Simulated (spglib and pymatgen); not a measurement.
A powder of La₂BrClO₂ is tetragonal.

Simulated powder pattern, Cu Kα1, λ = 1.54056 Å (kinematic, ideal powder, no thermal factors, no anomalous dispersion; the 18 strongest lines at most, above 1 %, up to 2θ = 90°):

| 2θ (°) | I/Imax (%) |
|---|---|
| 12.10 | 19 |
| 24.35 | 5.6 |
| 24.68 | 36 |
| 30.49 | 60 |
| 32.66 | 100 |
| 39.39 | 16 |
| 43.66 | 31 |
| 48.58 | 12 |
| 50.79 | 11 |
| 54.89 | 11 |
| 55.57 | 42 |
| 59.60 | 11 |
| 63.45 | 9.7 |
| 72.02 | 10 |
| 72.63 | 10.0 |
| 73.21 | 9.3 |
| 83.77 | 4.8 |
| 89.29 | 12 |

### Question
Assign Miller indices and find the cell.

### Answer
Centring P, a = 4.1431 Å, b = 4.1431 Å, c = 7.3054 Å, α = 90.00°, β = 90.00°, γ = 90.00°. Lines: 12.10° (001), 24.35° (002), 24.68° (101), 30.49° (110), 32.66° (102), 39.39° (112), 43.66° (200), 48.58° (113), 50.79° (211), 54.89° (104), 55.57° (212), 59.60° (114), 63.45° (220), 72.02° (310), 72.63° (214), 73.21° (302), 83.77° (313), 89.29° (322). The structure behind the pattern has space group P4mm (No. 99); the lines alone need not fix it.

Coordinates from mp-1223223 of the Materials Project (computed, not measured). Analysis: spglib and pymatgen, 0.01 Å.
